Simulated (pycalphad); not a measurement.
# The Cr-Mn system

CALPHAD calculation (pycalphad, COST 507 light-alloy database (1999)), 1 atm. No gas phase is included, though pure Mn would boil below 2400 K. The data set is of 1999 and partly superseded. Diffusion is slow at the low end, where real alloys seldom reach equilibrium.

Phases 1 to 3 are ordered by rising Mn content. The map covers 500 K to 2400 K; reactions that its mapper missed or could not classify are not listed.

```tsv
reaction on cooling	T (K)	Mn in phase 1 (wt.%)	Mn in phase 2 (wt.%)	Mn in phase 3 (wt.%)
bcc + liquid → HIGH_SIGMA	___	72.8	76.5	82.1
HIGH_SIGMA + liquid → bcc	___	80.3	83.9	88.2
bcc + fcc → β-Mn	1382.1	99.03	99.08	99.36
bcc → HIGH_SIGMA + β-Mn	1293.6	82.5	87.9	91.8
HIGH_SIGMA → bcc + SIGMA	1268.1	69.5	76.8	77.0
HIGH_SIGMA → SIGMA + β-Mn	1264.4	81.9	82.3	91.4
bcc + SIGMA → CR3MN5	1197.8	58.4	63.8	73.0
SIGMA + β-Mn → α-Mn	1117.4	82.0	91.4	93.7
```

Question: What belongs in the gaps?

Answer: 
- bcc + liquid → HIGH_SIGMA, T (K): 1598.4
- HIGH_SIGMA + liquid → bcc, T (K): 1556.2

Database names, with the compositions (at.%) that they take in these runs: HIGH_SIGMA: Mn 75-82 Cr 18-25; SIGMA: Mn 71-81 Cr 19-29; CR3MN5: Mn 62 Cr 38.
